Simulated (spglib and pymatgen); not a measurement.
Here is the system:

```
CELL_PARAMETERS angstrom
      5.90028     0.00000     0.00000
      0.00000    11.42913     0.00000
      0.00000     0.00000     3.41278
ATOMIC_POSITIONS crystal
  Tb 0.37334 0.65029 0.50000
  Tb 0.62666 0.34971 0.50000
  Tb 0.87334 0.84971 0.50000
  Tb 0.12666 0.15029 0.50000
  Co 0.36679 0.91161 0.50000
  Co 0.63321 0.08839 0.50000
  Co 0.86679 0.58839 0.50000
  Co 0.13321 0.41161 0.50000
  B  0.11176 0.54602 0.00000
  B  0.88824 0.45398 0.00000
  B  0.61176 0.95398 0.00000
  B  0.38824 0.04602 0.00000
  B  0.13985 0.96710 0.00000
  B  0.86015 0.03290 0.00000
  B  0.63985 0.53290 0.00000
  B  0.36015 0.46710 0.00000
  B  0.02197 0.68963 0.00000
  B  0.97803 0.31037 0.00000
  B  0.52197 0.81037 0.00000
  B  0.47803 0.18963 0.00000
  B  0.21798 0.81623 0.00000
  B  0.78202 0.18377 0.00000
  B  0.71798 0.68377 0.00000
  B  0.28202 0.31623 0.00000
```

Task: Determine the space group and list the independent atoms.

Result: Orthorhombic, point group mmm, Pearson symbol oP24; the primitive cell holds 24 atoms. Sites, in one of the equivalent choices of origin:

Space group Pbam (No. 55); a = 5.9003 Å, b = 11.4291 Å, c = 3.4128 Å, α = β = γ = 90.00°

```json
[
 {"atom": "Tb", "site": "4h", "symmetry": "..m", "x": "0.1267", "y": "0.1503", "z": "0.5000"},
 {"atom": "Co", "site": "4h", "symmetry": "..m", "x": "0.1332", "y": "0.4116", "z": "0.5000"},
 {"atom": "B", "site": "4g", "symmetry": "..m", "x": "0.3882", "y": "0.0460", "z": "0.0000"},
 {"atom": "B", "site": "4g", "symmetry": "..m", "x": "0.3601", "y": "0.4671", "z": "0.0000"},
 {"atom": "B", "site": "4g", "symmetry": "..m", "x": "0.4780", "y": "0.1896", "z": "0.0000"},
 {"atom": "B", "site": "4g", "symmetry": "..m", "x": "0.2820", "y": "0.3162", "z": "0.0000"}
]
```

Coordinates from mp-1208336 of the Materials Project (computed, not measured). (spglib and pymatgen; tolerance 0.01 Å.)
